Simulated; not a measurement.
Input (MP2/def2-TZVP):

Input for the program:
```yaml
crystal:
  periodic: [false, false, false]
  atoms:
    - {symbol: Na, position_ang: [-0.00000000, -0.00000000, -0.15683307]}
    - {symbol: H, position_ang: [0.00000000, 0.00000000, 1.72516373]}
basis:
  gaussian:
    orbitals: def2-TZVP
magnetization: {spin_polarized: false}
correlation: {method: mp2, electrons: outside_noble_gas}
relax: {f_tol: 0.003, max_steps: 100}
```

Output:

```
Functional definition: HF
these checks for a lower state are left out or cut short: cluster_reference
integrals: 0.00 GiB planned
360 factors; integrals over basis functions are off by at most 3.3e-4 eV
mean field: 0.05 GiB planned
mean field evaluation 1: about -4418.5008 eV, gradient 8.0e0 eV
mean field evaluation 2: about -4418.5007 eV, gradient 8.0e0 eV
mean field evaluation 4: about -4418.7332 eV, gradient 2.6e-1 eV
mean field evaluation 8: about -4418.7337 eV, gradient 8.4e-7 eV
mean field -4418.73373433 eV, -162.3854696114 hartree, gradient 2.7e-6 eV, S^2 0.000000; 0 other end points of the search recorded, 0 dependent functions left out
5 core orbitals not correlated
reference -4418.73373433 eV, -162.3854696114 hartree; 1, 1 occupied and 32, 32 virtual orbitals, 360 factors
densities: 0.05 GiB planned
second order -0.61778606 eV of doubles, -0.00000000 eV of singles
the calculation of the forces begins
relax step   1: F+E_penalty+E_count = -4419.35152039 eV  Δ(F+E_penalty+E_count) = +0.000e0 eV  max|allowed force component| = 1.234e-1 eV/Å  Δτ_max = 0.0000 Å  (35 SCF iters, accepted)
these checks for a lower state are left out or cut short: starts, cluster_reference, orbital_swaps, neighbouring_geometries, increment
integrals: 0.00 GiB planned
360 factors; integrals over basis functions are off by at most 3.1e-4 eV
mean field: 0.05 GiB planned
mean field evaluation 16: about -4418.7364 eV, gradient 8.4e-7 eV
mean field -4418.73639330 eV, -162.3855673267 hartree, gradient 1.0e-6 eV, S^2 0.000000; 0 other end points of the search recorded, 0 dependent functions left out
5 core orbitals not correlated
reference -4418.73639330 eV, -162.3855673267 hartree; 1, 1 occupied and 32, 32 virtual orbitals, 360 factors
densities: 0.05 GiB planned
second order -0.61636385 eV of doubles, -0.00000000 eV of singles
the calculation of the forces begins
relax step   2: F+E_penalty+E_count = -4419.35275715 eV  Δ(F+E_penalty+E_count) = -1.237e-3 eV  max|allowed force component| = 4.515e-2 eV/Å  Δτ_max = 0.0164 Å  (29 SCF iters, accepted)
these checks for a lower state are left out or cut short: starts, cluster_reference, orbital_swaps, neighbouring_geometries, increment
integrals: 0.00 GiB planned
360 factors; integrals over basis functions are off by at most 3.2e-4 eV
mean field: 0.05 GiB planned
mean field -4418.73619497 eV, -162.3855600382 hartree, gradient 9.2e-7 eV, S^2 0.000000; 0 other end points of the search recorded, 0 dependent functions left out
5 core orbitals not correlated
reference -4418.73619497 eV, -162.3855600382 hartree; 1, 1 occupied and 32, 32 virtual orbitals, 360 factors
densities: 0.05 GiB planned
second order -0.61676959 eV of doubles, -0.00000000 eV of singles
the calculation of the forces begins
relax step   3: F+E_penalty+E_count = -4419.35296456 eV  Δ(F+E_penalty+E_count) = -2.074e-4 eV  max|allowed force component| = 2.378e-3 eV/Å  Δτ_max = 0.0048 Å  (27 SCF iters, accepted)
these checks for a lower state are left out or cut short: cluster_reference
integrals: 0.00 GiB planned
360 factors; integrals over basis functions are off by at most 3.2e-4 eV
mean field: 0.05 GiB planned
mean field evaluation 32: about -4418.5011 eV, gradient 8.0e0 eV
mean field -4418.73619497 eV, -162.3855600382 hartree, gradient 9.2e-7 eV, S^2 0.000000; 1 other end points of the search recorded, 0 dependent functions left out
5 core orbitals not correlated
reference -4418.73619497 eV, -162.3855600382 hartree; 1, 1 occupied and 32, 32 virtual orbitals, 360 factors
densities: 0.05 GiB planned
second order -0.61676959 eV of doubles, -0.00000000 eV of singles
the calculation of the forces begins
Total energy: -4419.35296456 eV, -162.4082259026 hartree
Atom 0 at    -0.000000     0.000000    -0.168459 Å, force     0.000000     0.000000    -0.002378 eV/Å
Atom 1 at     0.000000    -0.000000     1.736790 Å, force     0.000000    -0.000000     0.002378 eV/Å
Dipole moment:     0.000000     0.000000    -1.407965 e Å
Checks for a lower state left out: cluster_reference
```
